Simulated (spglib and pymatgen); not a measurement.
Sc$_{2}$GaB$_{2}$Rh$_{5}$ in P4/mbm

Space group P4/mbm (No. 127); a = 9.347 Å, b = 9.347 Å, c = 3.082 Å, α = 90.00°, β = 90.00°, γ = 90.00°

```json
[
 {"atom": "Sc", "site": "4g", "symmetry": "m.2m", "x": "0.3251", "y": "0.1749", "z": "0.0000"},
 {"atom": "Ga", "site": "2a", "symmetry": "4/m..", "x": "0.0000", "y": "0.0000", "z": "0.0000"},
 {"atom": "B", "site": "4g", "symmetry": "m.2m", "x": "0.1247", "y": "0.3753", "z": "0.0000"},
 {"atom": "Rh", "site": "8j", "symmetry": "m..", "x": "0.0710", "y": "0.2166", "z": "0.5000"},
 {"atom": "Rh", "site": "2c", "symmetry": "m.mm", "x": "0.0000", "y": "0.5000", "z": "0.5000"}
]
```

Task: Describe the stacking of atomic layers parallel to (110) and the surface mesh of an ideal cut.

Result: Surface mesh 3.082 Å × 13.219 Å, angle 90.0°, area 40.74 Å². The stacking repeats (up to a lateral shift) every 6.610 Å. Layers (atoms within 0.1 Å grouped), per mesh:

```tsv
layer	height (Å)	atoms	gap to next (Å)
1	0.00	B2 Sc2 Rh2	1.40
2	1.40	Rh2	0.24
3	1.65	B	0.68
4	2.33	Sc Rh2	0.97
5	3.30	Ga2	0.97
6	4.28	Rh2 Sc	0.68
7	4.96	B	0.24
8	5.21	Rh2	1.40
```

Coordinates from mp-542024 of the Materials Project (computed, not measured). By spglib and pymatgen, symprec 0.01 Å.
